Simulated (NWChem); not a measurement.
C$_{3}$H$_{4}$N$_{2}$; SMILES C/C=N/C#N

```xyz
9

C     -0.1246    -2.2506     0.0000
C      0.3414    -0.8455     0.0000
N     -0.4804     0.1343     0.0000
C     -0.0497     1.3949     0.0000
N      0.2215     2.5266     0.0000
H      0.2729    -2.7792    -0.8824
H      0.2729    -2.7792     0.8824
H     -1.2209    -2.2979     0.0000
H      1.4336    -0.6732     0.0000
```
Atoms are numbered in this order, from 1.

Results from NWChem. Pople sets run with spherical d functions. STO-3G and 3-21G are far too small for this property and stand as cheap habits. All runs use the structure optimised with PBE0/def2-SVP. B3LYP is NWChem's, with the RPA form of VWN correlation. Field at 589 nm.

```json
[
 {"level": "B3LYP/STO-3G", "isotropic polarisability (bohr³)": "25.8", "anisotropy (bohr³)": "37.3"},
 {"level": "B3LYP/6-31G*", "isotropic polarisability (bohr³)": "45.1", "anisotropy (bohr³)": "50.5"},
 {"level": "B3LYP/def2-SVP", "isotropic polarisability (bohr³)": "46.2", "anisotropy (bohr³)": "49.6"},
 {"level": "B3LYP/def2-SVPD", "isotropic polarisability (bohr³)": "?", "anisotropy (bohr³)": "49.7"},
 {"level": "B3LYP/aug-cc-pVDZ", "isotropic polarisability (bohr³)": "56.3", "anisotropy (bohr³)": "50.9"}
]
```

### Question
Fill in the missing entries.

### Answer

- B3LYP/def2-SVPD, isotropic polarisability (bohr³): 54.8
